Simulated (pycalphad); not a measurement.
Computed with pycalphad from the COST 507 light-alloy database (1999), at 1 atm. The database dates from 1999; later assessments differ in places, in temperatures and in the compounds included. Amounts are mole fractions of atoms.

Task: Give the equilibrium state of Al-41.85Cr (at.%) at 1425 K.

Result: AL8CR5_H, fraction 0.818, with 38.5 Cr at.%; BCC_A2, fraction 0.182, with 57.1 Cr at.%.

Task: Give the equilibrium state of Al-41.85Cr (at.%) at 1050 K.

Result: AL8CR5_L, fraction 0.880, with 38.5 Cr at.%; ALCR2, fraction 0.120, with 66.7 Cr at.%.

Database names, with the compositions (at.%) that they take in these runs: AL8CR5_H: Al 62 Cr 38; AL8CR5_L: Al 62 Cr 38; ALCR2: Cr 67 Al 33. BCC_A2 is bcc.
